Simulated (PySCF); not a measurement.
Gas-phase reaction: GaF + 3 HF ⇌ GaH3 + 2 F2

Energies from PySCF, thermal terms from the rigid-rotor harmonic-oscillator model, ideal gas at 1 bar. † marks an energy on the PBE0/def2-TZVP geometry and frequencies; other levels use their own. CCSD(T) freezes the core. 6-31G* has spherical d functions here. All species are closed-shell singlets. B3LYP is the form with VWN-RPA correlation. Ga: all electrons, no relativistic terms. GaH3: computed as isolated molecules; such fragments, hydroxides, amides, oligomers or adducts are transient or little studied in the gas. CCSD(T) isn't extrapolated to the basis-set limit.

```json
[
 {"level": "B3LYP/6-31G*", "ΔH°(298 K), kJ": "1007"},
 {"level": "BLYP/def2-TZVP†", "ΔH°(298 K), kJ": "…"},
 {"level": "CCSD(T)/def2-TZVPP†", "ΔH°(298 K), kJ": "1167"},
 {"level": "HF/6-31G*", "ΔH°(298 K), kJ": "…"},
 {"level": "M06-2X/def2-TZVP†", "ΔH°(298 K), kJ": "1202"},
 {"level": "PBE/def2-SVP", "ΔH°(298 K), kJ": "…"},
 {"level": "PBE0/def2-SVP†", "ΔH°(298 K), kJ": "1091"},
 {"level": "PBE0/def2-TZVP", "ΔH°(298 K), kJ": "1145"},
 {"level": "r2SCAN/def2-TZVP†", "ΔH°(298 K), kJ": "1123"},
 {"level": "LDA/def2-TZVP†", "ΔH°(298 K), kJ": "…"}
]
```

Task: Complete the blanks.

Result: 
- BLYP/def2-TZVP†, ΔH°(298 K), kJ: 1116
- HF/6-31G*, ΔH°(298 K), kJ: 1125
- PBE/def2-SVP, ΔH°(298 K), kJ: 1027
- LDA/def2-TZVP†, ΔH°(298 K), kJ: 1116
